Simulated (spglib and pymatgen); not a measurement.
## BiSe2 in C2/m

Space group C2/m (No. 12); a = 16.7948 Å, b = 4.1925 Å, c = 12.3843 Å, α = γ = 90.00°, β = 127.03°

| atom | site | symmetry | x | y | z |
|---|---|---|---|---|---|
| Bi | 4i | m | 0.1958 | 0.5000 | 0.0879 |
| Bi | 4i | m | 0.3860 | 0.0000 | 0.5951 |
| Se | 4i | m | 0.0360 | 0.0000 | 0.9418 |
| Se | 4i | m | 0.0856 | 0.0000 | 0.5477 |
| Se | 4i | m | 0.3427 | 0.0000 | 0.1591 |
| Se | 4i | m | 0.2078 | 0.0000 | 0.3453 |

Question: Generate every atomic position in the conventional cell.

Answer: 24 atoms, in fractional coordinates:

| atom | x | y | z |
|---|---|---|---|
| Bi | 0.1958 | 0.5000 | 0.0879 |
| Bi | 0.3042 | 0.0000 | 0.9121 |
| Bi | 0.6958 | 0.0000 | 0.0879 |
| Bi | 0.8042 | 0.5000 | 0.9121 |
| Bi | 0.1140 | 0.5000 | 0.4049 |
| Bi | 0.3860 | 0.0000 | 0.5951 |
| Bi | 0.6140 | 0.0000 | 0.4049 |
| Bi | 0.8860 | 0.5000 | 0.5951 |
| Se | 0.0360 | 0.0000 | 0.9418 |
| Se | 0.4640 | 0.5000 | 0.0582 |
| Se | 0.5360 | 0.5000 | 0.9418 |
| Se | 0.9640 | 0.0000 | 0.0582 |
| Se | 0.0856 | 0.0000 | 0.5477 |
| Se | 0.4144 | 0.5000 | 0.4523 |
| Se | 0.5856 | 0.5000 | 0.5477 |
| Se | 0.9144 | 0.0000 | 0.4523 |
| Se | 0.1573 | 0.5000 | 0.8409 |
| Se | 0.3427 | 0.0000 | 0.1591 |
| Se | 0.6573 | 0.0000 | 0.8409 |
| Se | 0.8427 | 0.5000 | 0.1591 |
| Se | 0.2078 | 0.0000 | 0.3453 |
| Se | 0.2922 | 0.5000 | 0.6547 |
| Se | 0.7078 | 0.5000 | 0.3453 |
| Se | 0.7922 | 0.0000 | 0.6547 |

Coordinates from mp-1095302 of the Materials Project (computed, not measured). Worked out with spglib and pymatgen to 0.01 Å.
